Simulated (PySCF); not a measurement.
Gas-phase reaction: 2 SiI₄ + N₂ = 4 I₂ + 2 SiN

Method: PySCF energies plus ideal-gas RRHO corrections (1 bar). † marks an energy on the PBE0/def2-TZVP geometry and frequencies. Open shells (unrestricted): SiN (multiplicity 2); the rest are closed-shell singlets. B3LYP is the form with VWN-RPA correlation. I: scalar-relativistic def2 core potential, no spin-orbit coupling. The harmonic model lacks anharmonicity and excited electronic states, which grow with temperature; levels with a mode under 35 cm⁻¹ are left out. Soft modes under 120 cm⁻¹ make the harmonic entropy rough for SiI₄.

ΔH° and ΔS° at 298 K: B3LYP/def2-TZVP† 1344 kJ, 452 J/K; BLYP/def2-TZVP† 1243 kJ, 452 J/K; M06-2X/def2-TZVP† 1499 kJ, 452 J/K.

Problem. With the heat capacities included, give log10 K (1 bar) at 500, 600, 800, 2000, 2500 K from B3LYP/def2-TZVP†, BLYP/def2-TZVP†, M06-2X/def2-TZVP†.

Solution. 
```
T (K)  B3LYP/def2-TZVP†  BLYP/def2-TZVP†  M06-2X/def2-TZVP†
-----  ----------------  ---------------  -----------------
500              -116.9           -106.4             -133.1
600               -93.6            -84.8             -107.1
800               -64.6            -58.0              -74.7
2000              -12.9            -10.3              -17.0
2500               -6.2             -4.0               -9.4
```
